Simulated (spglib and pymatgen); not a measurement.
```cif
data_Nd2Ni2Sb2
_chemical_formula_sum 'Nd2 Ni2 Sb2'
_space_group_name_H-M_alt 'P63/mmc'
_space_group_IT_number 194
_space_group_name_Hall '-P 6c 2c'
_cell_length_a 4.34026
_cell_length_b 4.34026
_cell_length_c 8.34863
_cell_angle_alpha 90.000
_cell_angle_beta 90.000
_cell_angle_gamma 120.000
loop_
_atom_site_label
_atom_site_type_symbol
_atom_site_symmetry_multiplicity
_atom_site_Wyckoff_symbol
_atom_site_fract_x
_atom_site_fract_y
_atom_site_fract_z
_atom_site_occupancy
Nd1 Nd 2 a 0.00000 0.00000 0.00000 1
Ni1 Ni 2 c 0.33333 0.66667 0.25000 1
Sb1 Sb 2 d 0.66667 0.33333 0.25000 1
```

Q: Do the factor-group analysis of the Γ-point phonons.

A: Point group 6/mmm, 6 atoms in the primitive cell, 18 modes. Γ = 2B1g + 2E2g + 3A2u + B2u + 3E1u + E2u. Acoustic: A2u + E1u. IR active: 2A2u + 2E1u. Raman active: 2E2g. Silent: 2B1g + B2u + E2u. (Labels as in phonopy's character tables, standard setting.)

Q: State what symmetry allows for the dielectric, piezoelectric and elastic tensors.

A: 
| Property | Value |
|---|---|
| Point group | 6/mmm |
| Centre of inversion | yes |
| Chiral (Sohncke) group | no |
| Spontaneous polarisation | forbidden |
| Dielectric tensor | 2 independent; non-zero ε11, ε22, ε33 |
| Piezoelectric tensor | all zero |
| Elastic tensor | 5 independent; non-zero C11, C12, C13, C22, C23, C33, C44, C55, C66 |

(Cartesian frame: a along x, b in the xy plane; Voigt indices.)

Coordinates from mp-1025087 of the Materials Project (computed, not measured). Worked out with spglib and pymatgen to 0.01 Å.
